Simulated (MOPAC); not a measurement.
A run for MOPAC: PM6 on C3H8O (SMILES CCOC).

```
PM6 1SCF PRECISE CHARGE=0 THREADS=1
C3H8O

C     -1.43259735 1     0.00817503 1     0.32466857 1
C     -0.37354104 1    -0.68753648 1    -0.51893932 1
O      0.65888464 1     0.17636694 1    -0.96618097 1
C      1.56629981 1     0.56448491 1     0.04183798 1
H     -2.24084255 1    -0.68888162 1     0.55661692 1
H     -1.02823493 1     0.37141203 1     1.27051761 1
H     -1.85392475 1     0.85567102 1    -0.21837125 1
H     -0.82560064 1    -1.08967302 1    -1.42700225 1
H      0.06363248 1    -1.52938768 1     0.03682306 1
H      1.99752610 1    -0.31020977 1     0.54702794 1
H      2.36618197 1     1.12113337 1    -0.44447762 1
H      1.10221625 1     1.20844526 1     0.79747933 1
```

Output:

```
*******************************************************************************
 **                                                                           **
 **                              MOPAC v23.2.5                                **
 **                                                                           **
 *******************************************************************************
 ** MOPAC's Digital Object Identifier: https://doi.org/10.5281/zenodo.6511958 **
 **                                                                           **
 ** Please cite the open-source release paper for use of this MOPAC version:  **
 ** J. E. Moussa and J. J. P. Stewart (2026)                                  **
 ** MOPAC: An open-source semiempirical molecular orbital program             **
 ** J. Open Source Softw., 11(119), 8025, https://doi.org/10.21105/joss.08025 **
 *******************************************************************************

                              PM6 CALCULATION RESULTS

 *******************************************************************************
 *  PM6        - The PM6 Hamiltonian to be used
 *
 *
 *
 *                 CHARGE ON SYSTEM = 0
 *
 *
 *
 *  PRECISE    - TIGHTER CRITERIA TO BE USED
 *  1SCF       - DO 1 SCF AND THEN STOP
 *  THREADS=1  - MULTI-THREADING NOT USED
 *  T=         - A TIME OF 172800.0 SECONDS REQUESTED
 *  DUMP=N     - RESTART FILE WRITTEN EVERY 7200.0 SECONDS REQUESTED
 *******************************************************************************
PM6 1SCF PRECISE CHARGE=0 THREADS=1
 C3H8O

   ATOM   CHEMICAL          X               Y               Z
  NUMBER   SYMBOL      (ANGSTROMS)     (ANGSTROMS)     (ANGSTROMS)

     1       C         -1.43259735  *   0.00817503  *   0.32466857  *
     2       C         -0.37354104  *  -0.68753648  *  -0.51893932  *
     3       O          0.65888464  *   0.17636694  *  -0.96618097  *
     4       C          1.56629981  *   0.56448491  *   0.04183798  *
     5       H         -2.24084255  *  -0.68888162  *   0.55661692  *
     6       H         -1.02823493  *   0.37141203  *   1.27051761  *
     7       H         -1.85392475  *   0.85567102  *  -0.21837125  *
     8       H         -0.82560064  *  -1.08967302  *  -1.42700225  *
     9       H          0.06363248  *  -1.52938768  *   0.03682306  *
    10       H          1.99752610  *  -0.31020977  *   0.54702794  *
    11       H          2.36618197  *   1.12113337  *  -0.44447762  *
    12       H          1.10221625  *   1.20844526  *   0.79747933  *



          CARTESIAN COORDINATES

    NO.       ATOM           X           Y           Z

     1         C         -1.4326      0.0082      0.3247
     2         C         -0.3735     -0.6875     -0.5189
     3         O          0.6589      0.1764     -0.9662
     4         C          1.5663      0.5645      0.0418
     5         H         -2.2408     -0.6889      0.5566
     6         H         -1.0282      0.3714      1.2705
     7         H         -1.8539      0.8557     -0.2184
     8         H         -0.8256     -1.0897     -1.4270
     9         H          0.0636     -1.5294      0.0368
    10         H          1.9975     -0.3102      0.5470
    11         H          2.3662      1.1211     -0.4445
    12         H          1.1022      1.2084      0.7975

 General Reference for PM6:
 "Optimization of Parameters for Semiempirical Methods V: Modification of NDDO Approximations
 and Application to 70 Elements", J. J. P. Stewart, J. Mol. Mod., 13, 1173-1213 (2007)
 URL: https://link.springer.com/article/10.1007/s00894-007-0233-4

           Empirical Formula: C3 H8 O  =    12 atoms



      MOLECULAR POINT GROUP   :   C1


      RHF CALCULATION, NO. OF DOUBLY OCCUPIED LEVELS = 13


 -------------------------------------------------------------------------------
 PM6 1SCF PRECISE CHARGE=0 THREADS=1
 C3H8O



     1SCF WAS SPECIFIED, SO BFGS WAS NOT USED
     SCF FIELD WAS ACHIEVED


                              PM6 CALCULATION
                                                       MOPAC v23.2.5 Linux




          FINAL HEAT OF FORMATION =        -52.01283 KCAL/MOL =    -217.62170 KJ/MOL


          COSMO AREA              =        106.22 SQUARE ANGSTROMS
          COSMO VOLUME            =         90.77 CUBIC ANGSTROMS

          IONIZATION POTENTIAL    =          9.778100 EV
          HOMO LUMO ENERGIES (EV) =         -9.778  2.402
          NO. OF FILLED LEVELS    =         13
          MOLECULAR WEIGHT        =         60.0956         POINT GROUP:  C1

          MOLECULAR DIMENSIONS (Angstroms)

            Atom       Atom       Distance
            H    11    H     5     5.05005
            H     6    H     8     3.06823
            H     7    H    10     2.84766


          SCF CALCULATIONS        =          1





   ATOM   CHEMICAL          X               Y               Z
  NUMBER   SYMBOL      (ANGSTROMS)     (ANGSTROMS)     (ANGSTROMS)

     1       C         -1.43259735  *   0.00817503  *   0.32466857  *
     2       C         -0.37354104  *  -0.68753648  *  -0.51893932  *
     3       O          0.65888464  *   0.17636694  *  -0.96618097  *
     4       C          1.56629981  *   0.56448491  *   0.04183798  *
     5       H         -2.24084255  *  -0.68888162  *   0.55661692  *
     6       H         -1.02823493  *   0.37141203  *   1.27051761  *
     7       H         -1.85392475  *   0.85567102  *  -0.21837125  *
     8       H         -0.82560064  *  -1.08967302  *  -1.42700225  *
     9       H          0.06363248  *  -1.52938768  *   0.03682306  *
    10       H          1.99752610  *  -0.31020977  *   0.54702794  *
    11       H          2.36618197  *   1.12113337  *  -0.44447762  *
    12       H          1.10221625  *   1.20844526  *   0.79747933  *

                             CARTESIAN COORDINATES

   1    C       -1.432597350     0.008175030     0.324668570
   2    C       -0.373541040    -0.687536480    -0.518939320
   3    O        0.658884640     0.176366940    -0.966180970
   4    C        1.566299810     0.564484910     0.041837980
   5    H       -2.240842550    -0.688881620     0.556616920
   6    H       -1.028234930     0.371412030     1.270517610
   7    H       -1.853924750     0.855671020    -0.218371250
   8    H       -0.825600640    -1.089673020    -1.427002250
   9    H        0.063632480    -1.529387680     0.036823060
  10    H        1.997526100    -0.310209770     0.547027940
  11    H        2.366181970     1.121133370    -0.444477620
  12    H        1.102216250     1.208445260     0.797479330


           Empirical Formula: C3 H8 O  =    12 atoms



      MOLECULAR POINT GROUP   :   C1


                  EIGENVALUES
 -30.11339 -26.94521 -24.76748 -21.67370 -17.07428 -16.55468 -15.67311 -14.23399
 -13.70994 -13.15207 -12.34532 -11.55928  -9.77810   2.40231   4.10634   4.37716
   5.38033   5.47715   5.58550   5.73944   5.92478   5.95885   6.17435   6.78126


              NET ATOMIC CHARGES AND DIPOLE CONTRIBUTIONS

  ATOM NO.   TYPE          CHARGE      No. of ELECS.   s-Pop       p-Pop
    1          C          -0.531027        4.5310     1.08968     3.44135
    2          C           0.037769        3.9622     1.08325     2.87898
    3          O          -0.426069        6.4261     1.84186     4.58421
    4          C          -0.184899        4.1849     1.08535     3.09955
    5          H           0.156343        0.8437     0.84366
    6          H           0.157611        0.8424     0.84239
    7          H           0.169066        0.8309     0.83093
    8          H           0.131225        0.8688     0.86878
    9          H           0.101567        0.8984     0.89843
   10          H           0.118322        0.8817     0.88168
   11          H           0.148462        0.8515     0.85154
   12          H           0.121630        0.8784     0.87837
 DIPOLE           X         Y         Z       TOTAL
 POINT-CHG.    -0.143    -0.653     1.799     1.919
 HYBRID        -0.066     0.108     0.012     0.127
 SUM           -0.209    -0.545     1.810     1.902


          ATOMIC ORBITAL ELECTRON POPULATIONS

     Atom    s        px        py        pz
    1  C   1.08968   1.12347   1.16796   1.14992
    2  C   1.08325   0.88726   0.93183   1.05989
    3  O   1.84186   1.45309   1.71457   1.41655
    4  C   1.08535   0.99404   1.10940   0.99612
    5  H   0.84366
    6  H   0.84239
    7  H   0.83093
    8  H   0.86878
    9  H   0.89843
   10  H   0.88168
   11  H   0.85154
   12  H   0.87837

 **********************
 *                    *
 * JOB ENDED NORMALLY *
 *                    *
 **********************




 == MOPAC DONE ==
```

The run finished.

Cost: about 0.04 core-seconds (a rough figure).
